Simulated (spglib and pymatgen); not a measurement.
Space group Pnma (No. 62); a = 13.280 Å, b = 4.262 Å, c = 15.465 Å, α = β = γ = 90.00°

```csv
atom,site,symmetry,x,y,z
Sr,4c,.m.,0.2382,0.2500,0.6732
Sc,4c,.m.,0.0536,0.2500,0.8882
Sc,4c,.m.,0.0842,0.2500,0.4058
Te,4c,.m.,0.0926,0.2500,0.0734
Te,4c,.m.,0.2983,0.2500,0.3427
Te,4c,.m.,0.3764,0.2500,0.0321
Te,4c,.m.,0.0318,0.7500,0.2858
```

Problem. Do the factor-group analysis of the Γ-point phonons.

Solution. Point group mmm, 28 atoms in the primitive cell, 84 modes. Γ = 14Ag + 7B1g + 14B2g + 7B3g + 7Au + 14B1u + 7B2u + 14B3u. Acoustic: B1u + B2u + B3u. IR active: 13B1u + 6B2u + 13B3u. Raman active: 14Ag + 7B1g + 14B2g + 7B3g. Silent: 7Au. (Labels as in phonopy's character tables, standard setting.)

Structure: Materials Project mp-18660, relaxed with DFT. (spglib and pymatgen; tolerance 0.01 Å.)
